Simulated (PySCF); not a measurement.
Gas-phase reaction: N2H2 + 6 Cl + Si2H6 ⇌ 2 SiCl3NH2 + 2 H2

Energies from PySCF, thermal terms from the rigid-rotor harmonic-oscillator model, ideal gas at 1 bar. † marks an energy on the PBE0/def2-TZVP geometry and frequencies. MP2 and CCSD(T) freeze the core. Open shells (unrestricted): Cl (multiplicity 2, electronic degeneracy 6); the rest are closed-shell singlets. Spin-orbit splitting is ignored; it lowers the true energy and changes the entropy of Cl. B3LYP is the form with VWN-RPA correlation. SiCl3NH2: computed as isolated molecules; such fragments, hydroxides, amides, oligomers or adducts are transient or little studied in the gas. MP2 isn't extrapolated to the basis-set limit; its ΔH°(298 K) is -2050.8 kJ in def2-SVP and -2282.7 kJ in def2-TZVPP. CCSD(T) isn't extrapolated to the basis-set limit; its ΔH°(298 K) is -1916.7 kJ in def2-SVP and -2114.4 kJ in def2-TZVPP. The harmonic model lacks anharmonicity and excited electronic states, which grow with temperature; levels with a mode under 35 cm⁻¹ are left out. Internal rotation in Si2H6, SiCl3NH2 is treated as a harmonic vibration of one conformer, which makes the entropy rough.

ΔH° and ΔS° at 298 K: B3LYP/def2-TZVP† -2066 kJ, -521 J/K; CCSD(T)/def2-SVP† -1917 kJ, -521 J/K; CCSD(T)/def2-TZVPP† -2114 kJ, -521 J/K; MP2/def2-SVP† -2051 kJ, -521 J/K; MP2/def2-TZVPP† -2283 kJ, -521 J/K; PBE0/def2-QZVP† -2179 kJ, -521 J/K.

**Question.** With the heat capacities included, give log10 K (1 bar) at 800, 1000, 1400, 1800, 2000 K from B3LYP/def2-TZVP†, CCSD(T)/def2-SVP†, CCSD(T)/def2-TZVPP†, MP2/def2-SVP†, MP2/def2-TZVPP†, PBE0/def2-QZVP†.

**Answer.** 
| T (K) | B3LYP/def2-TZVP† | CCSD(T)/def2-SVP† | CCSD(T)/def2-TZVPP† | MP2/def2-SVP† | MP2/def2-TZVPP† | PBE0/def2-QZVP† |
|---|---|---|---|---|---|---|
| 800 | 108.2 | 98.4 | 111.3 | 107.2 | 122.3 | 115.6 |
| 1000 | 81.3 | 73.5 | 83.9 | 80.5 | 92.6 | 87.2 |
| 1400 | 50.7 | 45.1 | 52.5 | 50.1 | 58.8 | 54.9 |
| 1800 | 33.6 | 29.3 | 35.0 | 33.2 | 39.9 | 36.9 |
| 2000 | 27.7 | 23.8 | 28.9 | 27.3 | 33.3 | 30.6 |
